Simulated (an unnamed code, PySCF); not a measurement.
Bond stretch in SMILES CF (CH3F). The C1–H5 bond (C1 also carries F, H, H; H5 carries nothing else) is stretched with both fragments frozen at the PBE0/def2-TZVP optimised geometry.

UCCSD(T) = unnamed code with CCSD(T) on UHF/cc-pVDZ, frozen core; NEVPT2 = unnamed code with SC NEVPT2 on CASSCF(2,2)/cc-pVDZ, frozen core; UHF/cc-pVDZ (PySCF); UCCSDT = CCSDT on UHF/cc-pVDZ, frozen core (unnamed code); CASSCF(2,2)/cc-pVDZ (unnamed code).

Energies are in kJ/mol, each relative to the lowest point of its own curve near equilibrium.

```tsv
R / Å	UCCSD(T)	NEVPT2	UHF	UCCSDT	CASSCF(2,2)
0.87	145.4	147.2	133.1	145.5	147.5
0.92	80.7	82.2	71.1	80.8	82.5
0.98	32.4	33.3	26.1	32.4	33.8
1.03	10.4	10.9	6.9	10.4	11.3
1.06	3.3	3.6	1.6	3.3	3.9
1.09	0.0	0.0	0.0	0.0	0.2
1.13	0.4	0.0	2.8	0.4	0.0
1.16	3.7	3.1	7.8	3.7	2.8
1.18	7.1	6.2	12.4	7.1	5.9
1.27	31.2	29.4	42.1	31.0	28.2
1.34	56.6	54.1	72.2	56.4	52.1
1.48	115.3	111.4	141.4	114.9	107.5
1.65	188.4	182.9	229.5	187.6	176.2
1.79	245.3	236.9	284.2	242.5	227.8
1.93	295.3	284.0	317.2	290.3	272.5
2.20	371.5	353.1	348.7	360.6	337.3
2.41	411.2	388.6	359.0	—	369.9
2.65	434.5	414.0	364.5	—	392.8
3.00	445.5	432.3	367.5	—	409.1
3.28	448.1	438.6	368.5	—	414.5
3.85	449.6	442.8	369.1	—	418.1
```

At the longest distance, 3.85 Å, UCCSD(T) lies highest above its minimum (449.6 kJ/mol) and UHF lowest (369.1 kJ/mol).

A dash means that the run gave no value there, or that the column was ended at a point which the program doubted or which failed a test of continuity chosen for this set; such a test can also cut sound points.

The unrestricted determinant behind UCCSD(T), UHF, UCCSDT is spin-contaminated at 1.65 to 3.85 Å (<S²> up to 1.0, against 0.00 for a pure singlet).
